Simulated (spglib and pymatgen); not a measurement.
## La₃SiAgSe₇ in P6₃

Space group P6₃ (No. 173); a = b = 10.9161 Å, c = 6.1258 Å, α = β = 90.00°, γ = 120.00°

| atom | site | symmetry | x | y | z |
|---|---|---|---|---|---|
| La | 6c | 1 | 0.3572 | 0.2326 | 0.2402 |
| Si | 2b | 3.. | 0.3333 | 0.6667 | 0.3299 |
| Ag | 2a | 3.. | 0.0000 | 0.0000 | 0.1938 |
| Se | 6c | 1 | 0.1113 | 0.5881 | 0.4774 |
| Se | 6c | 1 | 0.0925 | 0.2678 | 0.2262 |
| Se | 2b | 3.. | 0.6667 | 0.3333 | 0.4589 |

The cell is strained by -2 % along [110]; perpendicular directions and fractional coordinates are kept.

Task: Which space group has the crystal after this change?

Result: Monoclinic, point group 2 (order 2, from 6), Pearson symbol mP24. Geometry alone; nothing is said of energy. Sites in one of the equivalent settings:

Space group P2₁ (No. 4); a = 10.698 Å, b = 6.126 Å, c = 10.862 Å, α = γ = 90.00°, β = 119.50°

```csv
atom,site,symmetry,x,y,z
La,2a,1,0.7674,0.2598,0.1246
La,2a,1,0.3572,0.2598,0.2326
La,2a,1,0.1246,0.7598,0.3572
Si,2a,1,0.3333,0.1701,0.6667
Ag,2a,1,0.0000,0.3062,0.0000
Se,2a,1,0.4119,0.0226,0.5231
Se,2a,1,0.1113,0.0226,0.5881
Se,2a,1,0.5231,0.5226,0.1113
Se,2a,1,0.1753,0.2739,0.9075
Se,2a,1,0.2678,0.7739,0.1753
Se,2a,1,0.0925,0.2739,0.2678
Se,2a,1,0.6667,0.0411,0.3333
```

Coordinates from mp-6485 of the Materials Project (computed, not measured). Analysis: spglib and pymatgen, 0.01 Å.
